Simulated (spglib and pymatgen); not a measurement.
Sb₂AsS₂: a form to analyse

An unreduced description of a crystal follows.

```xyz
10
Lattice="0.3720 -2.0029 11.4800 11.0198 0.0000 0.0000 5.8819 0.0000 11.4800" Properties=species:S:1:pos:R:3 pbc="T T T"
As     4.9928    -0.8243     8.1627
As     2.5362    -0.8243     7.8897
S     10.1735    -0.8243     5.2837
S      8.3754    -0.8243    10.7688
S      8.2590    -0.8243    14.6550
S      5.1520    -0.8243    12.8774
Sb    13.7227    -0.8243    12.6369
Sb     7.7716    -0.8243     6.0510
Sb    10.7080    -0.8243    14.8955
Sb    10.7773    -0.8243    10.0015
```

**Question.** Reduce this cell to its standard setting and name the space group.

**Answer.** Monoclinic, point group 2/m, Pearson symbol mS20; the primitive cell holds 10 atoms. Sites, in one of the equivalent choices of origin:

Space group C2/m (No. 12); a = 11.0198 Å, b = 4.0059 Å, c = 12.5773 Å, α = γ = 90.00°, β = 114.11°

| atom | site | symmetry | x | y | z |
|---|---|---|---|---|---|
| Sb | 4i | m | 0.2834 | 0.0000 | 0.3279 |
| Sb | 4i | m | 0.0909 | 0.0000 | 0.9016 |
| As | 4i | m | 0.1170 | 0.0000 | 0.5119 |
| S | 4i | m | 0.1771 | 0.5000 | 0.0774 |
| S | 4i | m | 0.4702 | 0.0000 | 0.2611 |

The structure is the DFT-relaxed one (GGA, GGA+U or r2SCAN) of Materials Project entry mp-1209066. Worked out with spglib and pymatgen to 0.01 Å.
